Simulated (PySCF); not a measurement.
PySCF input file for Cl2GeH, SMILES [Cl][GeH][Cl] (connectivity only; charge and spin as stated), charge +1, multiplicity 1, M06-2X/def2-TZVPD. Geometry: r2SCAN-D4/def2-TZVP. The multiplicity is an assumed one; other spin states were not compared. The isomer is the one that the SMILES or the coordinates give; other isomers of the formula were not compared.

```python
import numpy as np
from pyscf import gto, scf, dft, lo
from pyscf.data import radii
from pyscf.prop.polarizability import rks as pol

mol = gto.M(
    atom='''
    Cl    0.00000000    1.75241793    0.54293501
    Ge   -0.00000000   -0.00000000   -0.51335398
    Cl    0.00000000   -1.75241793    0.54293501
    H     0.00000000   -0.00000000   -2.03246288
    ''',
    basis='def2-TZVPD',
    charge=1,
    spin=0,
    symmetry=True,
    max_memory=1600,
    verbose=4,
)
mf = dft.RKS(mol, xc='m06-2x').density_fit(auxbasis='def2-universal-jkfit')
mf.grids.level = 4
mf.conv_tol = 1e-10
mf.max_cycle = 100
mf.kernel()
mf.analyze()

# [left out here: the lines that compute and print the populations, bond orders and multipoles]
```

It prints:

```
PySCF version 2.14.0

[INPUT] verbose = 4
[INPUT] num. atoms = 4
[INPUT] num. electrons = 66
[INPUT] charge = 1
[INPUT] spin (= nelec alpha-beta = 2S) = 0
[INPUT] symmetry True subgroup None
[INPUT] Mole.unit = angstrom
[INPUT] Symbol           X                Y                Z      unit          X                Y                Z       unit  Magmom
[INPUT]  1 Cl     0.000000000000   1.752417930000   0.542935010000 AA    0.000000000000   3.311589943477   1.025998472338 Bohr   0.0
[INPUT]  2 Ge     0.000000000000   0.000000000000  -0.513353980000 AA    0.000000000000   0.000000000000  -0.970098427155 Bohr   0.0
[INPUT]  3 Cl     0.000000000000  -1.752417930000   0.542935010000 AA    0.000000000000  -3.311589943477   1.025998472338 Bohr   0.0
[INPUT]  4 H      0.000000000000   0.000000000000  -2.032462880000 AA    0.000000000000   0.000000000000  -3.840798201545 Bohr   0.0

nuclear repulsion = 341.937610148358
point group symmetry = C2v
symmetry origin: [0.00000000e+00 0.00000000e+00 2.82048674e-09]
symmetry axis x: [-1. -0. -0.]
symmetry axis y: [0. 1. 0.]
symmetry axis z: [0. 0. 1.]
num. orbitals of irrep A1 = 60
num. orbitals of irrep A2 = 21
num. orbitals of irrep B1 = 29
num. orbitals of irrep B2 = 45
number of shells = 55
number of NR pGTOs = 261
number of NR cGTOs = 155
basis = def2-TZVPD
ecp = {}


******** <class 'pyscf.df.df_jk.DFSymAdaptedRKS'> ********
method = DFSymAdaptedRKS
initial guess = minao
damping factor = 0
level_shift factor = 0
DIIS = <class 'pyscf.scf.diis.CDIIS'>
diis_start_cycle = 1
diis_space = 8
diis_damp = 0
SCF conv_tol = 1e-10
SCF conv_tol_grad = None
SCF max_cycles = 100
direct_scf = False
XC library pyscf.dft.libxc version 7.1.2
    S. Lehtola, C. Steigemann, M. J. T. Oliveira, and M. A. L. Marques,  SoftwareX 7, 1–5 (2018)
XC functionals = m06-2x
    Y. Zhao and D. G. Truhlar,  Theor. Chem. Acc. 120, 215 (2008)
    Y. Zhao and D. G. Truhlar,  Theor. Chem. Acc. 120, 215 (2008)
radial grids:
[...]
MO #68 (A2 #8), energy= 0.216242496867368 occ= 0
MO #69 (A1 #29), energy= 0.25636232734119 occ= 0
MO #70 (A1 #30), energy= 0.289625107931795 occ= 0
MO #71 (B2 #20), energy= 0.292447613010893 occ= 0
MO #72 (A1 #31), energy= 0.312793187089623 occ= 0
MO #73 (B2 #21), energy= 0.318213240024534 occ= 0
MO #74 (A2 #9), energy= 0.386028357661266 occ= 0
MO #75 (B1 #14), energy= 0.406791637837767 occ= 0
MO #76 (B2 #22), energy= 0.417119267357663 occ= 0
MO #77 (B1 #15), energy= 0.434163309442907 occ= 0
MO #78 (B2 #23), energy= 0.44221867272064 occ= 0
MO #79 (A2 #10), energy= 0.442527484248368 occ= 0
MO #80 (B1 #16), energy= 0.449760142791622 occ= 0
MO #81 (A1 #32), energy= 0.458550650525536 occ= 0
MO #82 (B2 #24), energy= 0.464351558133488 occ= 0
MO #83 (A1 #33), energy= 0.468707819699798 occ= 0
MO #84 (A2 #11), energy= 0.487193533576866 occ= 0
MO #85 (A1 #34), energy= 0.4886661369531 occ= 0
MO #86 (A1 #35), energy= 0.509743625550447 occ= 0
MO #87 (B2 #25), energy= 0.531246514192855 occ= 0
MO #88 (A1 #36), energy= 0.581025495173069 occ= 0
MO #89 (B2 #26), energy= 0.617624129259031 occ= 0
MO #90 (A1 #37), energy= 0.673056304933073 occ= 0
MO #91 (B1 #17), energy= 0.784033902310551 occ= 0
MO #92 (A2 #12), energy= 0.822158452162368 occ= 0
MO #93 (B1 #18), energy= 0.824442082542022 occ= 0
MO #94 (A1 #38), energy= 0.855362527818222 occ= 0
MO #95 (A1 #39), energy= 0.899605909528319 occ= 0
MO #96 (B2 #27), energy= 0.943360782240983 occ= 0
MO #97 (A1 #40), energy= 0.966494387507773 occ= 0
MO #98 (B2 #28), energy= 0.968030440276454 occ= 0
MO #99 (B1 #19), energy= 0.985891643371325 occ= 0
MO #100 (A2 #13), energy= 1.01824256348911 occ= 0
MO #101 (B2 #29), energy= 1.03669097991906 occ= 0
MO #102 (A1 #41), energy= 1.06981030971058 occ= 0
MO #103 (B2 #30), energy= 1.15333987773709 occ= 0
MO #104 (A1 #42), energy= 1.27436043381525 occ= 0
MO #105 (B1 #20), energy= 1.612109838976 occ= 0
MO #106 (B2 #31), energy= 1.65411975859052 occ= 0
MO #107 (B2 #32), energy= 1.73245431112137 occ= 0
MO #108 (A2 #14), energy= 1.74203767274119 occ= 0
MO #109 (B1 #21), energy= 1.75350047550133 occ= 0
MO #110 (B1 #22), energy= 1.75920614500877 occ= 0
MO #111 (A1 #43), energy= 1.76571249561836 occ= 0
MO #112 (B2 #33), energy= 1.76955355103151 occ= 0
MO #113 (A2 #15), energy= 1.77755725415038 occ= 0
MO #114 (B2 #34), energy= 1.79472152821335 occ= 0
MO #115 (A1 #44), energy= 1.80411849687537 occ= 0
MO #116 (A1 #45), energy= 1.81751167079211 occ= 0
MO #117 (A2 #16), energy= 1.88731650604406 occ= 0
MO #118 (B2 #35), energy= 1.88826443605262 occ= 0
MO #119 (B1 #23), energy= 1.88984809696767 occ= 0
MO #120 (A2 #17), energy= 1.8921099601536 occ= 0
MO #121 (A1 #46), energy= 1.89219822106933 occ= 0
MO #122 (A1 #47), energy= 1.91205940575125 occ= 0
MO #123 (B2 #36), energy= 1.95161271774538 occ= 0
MO #124 (B1 #24), energy= 1.99022068406814 occ= 0
MO #125 (A2 #18), energy= 2.11770753575373 occ= 0
MO #126 (B1 #25), energy= 2.12140706883398 occ= 0
MO #127 (A1 #48), energy= 2.13921355033727 occ= 0
MO #128 (B2 #37), energy= 2.17673109588605 occ= 0
MO #129 (B1 #26), energy= 2.1787905572733 occ= 0
MO #130 (A1 #49), energy= 2.18699023851692 occ= 0
MO #131 (B2 #38), energy= 2.22117281898084 occ= 0
MO #132 (A1 #50), energy= 2.22128997141217 occ= 0
MO #133 (A2 #19), energy= 2.23991220684085 occ= 0
MO #134 (A1 #51), energy= 2.29532053765217 occ= 0
MO #135 (A1 #52), energy= 2.32152673895543 occ= 0
MO #136 (B2 #39), energy= 2.42323152685494 occ= 0
MO #137 (B1 #27), energy= 2.53807076296567 occ= 0
MO #138 (A1 #53), energy= 2.61762578875259 occ= 0
MO #139 (A2 #20), energy= 2.63298218876544 occ= 0
MO #140 (B2 #40), energy= 2.65908469203912 occ= 0
MO #141 (A1 #54), energy= 2.6832331229868 occ= 0
MO #142 (A1 #55), energy= 2.82966116742529 occ= 0
MO #143 (B2 #41), energy= 2.84632187612769 occ= 0
MO #144 (B1 #28), energy= 3.61911336565741 occ= 0
MO #145 (A1 #56), energy= 4.33027307280835 occ= 0
MO #146 (B2 #42), energy= 4.67492362236589 occ= 0
MO #147 (A1 #57), energy= 5.68962285455048 occ= 0
MO #148 (B1 #29), energy= 10.6394798261539 occ= 0
MO #149 (A2 #21), energy= 10.6466885660573 occ= 0
MO #150 (B2 #43), energy= 10.7010744178426 occ= 0
MO #151 (A1 #58), energy= 10.7260119380711 occ= 0
MO #152 (A1 #59), energy= 10.9835278886447 occ= 0
MO #153 (B2 #44), energy= 11.0433260786077 occ= 0
MO #154 (B2 #45), energy= 25.2309202365941 occ= 0
MO #155 (A1 #60), energy= 25.2658551958497 occ= 0
 ** Mulliken pop on meta-lowdin orthogonal AOs  **
 ** Mulliken pop  **
pop of  0 Cl 1s           1.99999
pop of  0 Cl 2s           1.99975
pop of  0 Cl 3s           1.85293
pop of  0 Cl 4s           0.00163
pop of  0 Cl 5s           0.00053
pop of  0 Cl 6s           0.00013
pop of  0 Cl 2px          1.99998
pop of  0 Cl 2py          1.99997
pop of  0 Cl 2pz          1.99998
pop of  0 Cl 3px          1.80674
pop of  0 Cl 3py          1.55620
pop of  0 Cl 3pz          1.79231
pop of  0 Cl 4px          0.00230
pop of  0 Cl 4py          0.00509
pop of  0 Cl 4pz          0.00482
pop of  0 Cl 5px          0.00065
pop of  0 Cl 5py          0.00035
pop of  0 Cl 5pz          0.00060
pop of  0 Cl 6px          0.00035
pop of  0 Cl 6py          0.00022
pop of  0 Cl 6pz          0.00028
pop of  0 Cl 7px          0.00015
pop of  0 Cl 7py          0.00017
pop of  0 Cl 7pz          0.00015
pop of  0 Cl 3dxy         0.00646
pop of  0 Cl 3dyz         0.01095
pop of  0 Cl 3dz^2        0.00424
pop of  0 Cl 3dxz         0.00253
pop of  0 Cl 3dx2-y2      0.00740
pop of  0 Cl 4dxy         0.00063
pop of  0 Cl 4dyz         0.00109
pop of  0 Cl 4dz^2        0.00090
pop of  0 Cl 4dxz         0.00036
pop of  0 Cl 4dx2-y2      0.00070
pop of  0 Cl 5dxy         0.00001
pop of  0 Cl 5dyz         0.00033
pop of  0 Cl 5dz^2        0.00027
pop of  0 Cl 5dxz         0.00007
pop of  0 Cl 5dx2-y2      0.00023
pop of  0 Cl 4f-3         0.00024
pop of  0 Cl 4f-2         0.00025
pop of  0 Cl 4f-1         0.00038
pop of  0 Cl 4f+0         0.00022
pop of  0 Cl 4f+1         0.00000
pop of  0 Cl 4f+2         0.00049
pop of  0 Cl 4f+3         0.00021
pop of  1 Ge 1s           1.99998
pop of  1 Ge 2s           1.99964
pop of  1 Ge 3s           1.99861
pop of  1 Ge 4s           1.09519
pop of  1 Ge 5s           0.00819
pop of  1 Ge 6s           0.00156
pop of  1 Ge 7s           0.00116
pop of  1 Ge 2px          1.99996
pop of  1 Ge 2py          1.99996
pop of  1 Ge 2pz          1.99996
pop of  1 Ge 3px          1.99980
pop of  1 Ge 3py          1.99983
pop of  1 Ge 3pz          1.99986
pop of  1 Ge 4px          0.33556
pop of  1 Ge 4py          0.58565
pop of  1 Ge 4pz          0.79433
pop of  1 Ge 5px          0.00356
pop of  1 Ge 5py          0.01659
pop of  1 Ge 5pz          0.01745
pop of  1 Ge 6px          0.00045
pop of  1 Ge 6py          0.00063
pop of  1 Ge 6pz          0.00103
pop of  1 Ge 3dxy         1.99992
pop of  1 Ge 3dyz         1.99976
pop of  1 Ge 3dz^2        1.99966
pop of  1 Ge 3dxz         1.99996
pop of  1 Ge 3dx2-y2      1.99964
pop of  1 Ge 4dxy         0.00715
pop of  1 Ge 4dyz         0.00657
pop of  1 Ge 4dz^2        0.00698
pop of  1 Ge 4dxz         0.00224
pop of  1 Ge 4dx2-y2      0.00370
pop of  1 Ge 5dxy         0.00300
pop of  1 Ge 5dyz         0.00185
pop of  1 Ge 5dz^2        0.00133
pop of  1 Ge 5dxz         0.00113
pop of  1 Ge 5dx2-y2      0.00133
pop of  1 Ge 6dxy         0.00017
pop of  1 Ge 6dyz         0.00092
pop of  1 Ge 6dz^2        0.00134
pop of  1 Ge 6dxz         0.00005
pop of  1 Ge 6dx2-y2      0.00052
pop of  1 Ge 7dxy         0.00140
pop of  1 Ge 7dyz         0.00052
pop of  1 Ge 7dz^2        0.00136
pop of  1 Ge 7dxz         0.00037
pop of  1 Ge 7dx2-y2      0.00043
pop of  1 Ge 4f-3         0.00121
pop of  1 Ge 4f-2         0.00129
pop of  1 Ge 4f-1         0.00209
pop of  1 Ge 4f+0         0.00174
pop of  1 Ge 4f+1         0.00002
pop of  1 Ge 4f+2         0.00185
pop of  1 Ge 4f+3         0.00164
pop of  2 Cl 1s           1.99999
pop of  2 Cl 2s           1.99975
pop of  2 Cl 3s           1.85293
pop of  2 Cl 4s           0.00163
pop of  2 Cl 5s           0.00053
pop of  2 Cl 6s           0.00013
pop of  2 Cl 2px          1.99998
pop of  2 Cl 2py          1.99997
pop of  2 Cl 2pz          1.99998
pop of  2 Cl 3px          1.80674
pop of  2 Cl 3py          1.55620
pop of  2 Cl 3pz          1.79231
pop of  2 Cl 4px          0.00230
pop of  2 Cl 4py          0.00509
pop of  2 Cl 4pz          0.00482
pop of  2 Cl 5px          0.00065
pop of  2 Cl 5py          0.00035
pop of  2 Cl 5pz          0.00060
pop of  2 Cl 6px          0.00035
pop of  2 Cl 6py          0.00022
pop of  2 Cl 6pz          0.00028
pop of  2 Cl 7px          0.00015
pop of  2 Cl 7py          0.00017
pop of  2 Cl 7pz          0.00015
pop of  2 Cl 3dxy         0.00646
pop of  2 Cl 3dyz         0.01095
pop of  2 Cl 3dz^2        0.00424
pop of  2 Cl 3dxz         0.00253
pop of  2 Cl 3dx2-y2      0.00740
pop of  2 Cl 4dxy         0.00063
pop of  2 Cl 4dyz         0.00109
pop of  2 Cl 4dz^2        0.00090
pop of  2 Cl 4dxz         0.00036
pop of  2 Cl 4dx2-y2      0.00070
pop of  2 Cl 5dxy         0.00001
pop of  2 Cl 5dyz         0.00033
pop of  2 Cl 5dz^2        0.00027
pop of  2 Cl 5dxz         0.00007
pop of  2 Cl 5dx2-y2      0.00023
pop of  2 Cl 4f-3         0.00024
pop of  2 Cl 4f-2         0.00025
pop of  2 Cl 4f-1         0.00038
pop of  2 Cl 4f+0         0.00022
pop of  2 Cl 4f+1         0.00000
pop of  2 Cl 4f+2         0.00049
pop of  2 Cl 4f+3         0.00021
pop of  3 H 1s            0.94475
pop of  3 H 2s            0.00864
pop of  3 H 3s            0.00081
pop of  3 H 2px           0.00032
pop of  3 H 2py           0.00091
pop of  3 H 2pz           0.00517
pop of  3 H 3px           0.00062
pop of  3 H 3py           0.00171
pop of  3 H 3pz           0.00048
 [note: PySCF takes these on meta-Lowdin orbitals]
 ** Mulliken atomic charges  **
charge of    0Cl =     -0.06324
charge of    1Ge =      1.08989
charge of    2Cl =     -0.06324
charge of    3H =      0.03658

WARN: System has nonzero charge 1; the dipole moment is origin-dependent.
Location of origin: [0. 0. 0.]

Dipole moment(X, Y, Z, Debye):  0.00000, -0.00000, -2.21667
Mulliken charges [-0.0906  0.9368 -0.0906  0.2444] spin [0. 0. 0. 0.]
lowdin charges [ 0.3131  0.4119  0.3131 -0.0381] spin [0. 0. 0. 0.]
meta_lowdin charges [-0.0632  1.0899 -0.0632  0.0366] spin [0. 0. 0. 0.]
IAO charges [-0.0845  1.1592 -0.0845  0.0098] spin [0. 0. 0. 0.]
bond order Cl1-Ge2: Mayer 1.257, Wiberg (Lowdin) 2.188
bond order Cl1-Cl3: Mayer 0.031, Wiberg (Lowdin) 0.311
bond order Ge2-Cl3: Mayer 1.257, Wiberg (Lowdin) 2.188
bond order Cl1-H4: Mayer 0.039, Wiberg (Lowdin) 0.176
bond order Ge2-H4: Mayer 0.833, Wiberg (Lowdin) 0.888
bond order Cl3-H4: Mayer 0.039, Wiberg (Lowdin) 0.176
dipole / D [ 0.     -0.     -2.2167] traceless quadrupole (Buckingham) / D A [[-3.6766  0.      0.    ]
 [ 0.      3.1727  0.    ]
 [ 0.      0.      0.5039]]
ESP charges [0.1398 0.5548 0.1398 0.1655]
Isotropic polarizability 48.0206932092
Polarizability anisotropy 24.5300718801
```

Self-consistency was reached.

Cost: roughly 2.3 core-minutes.
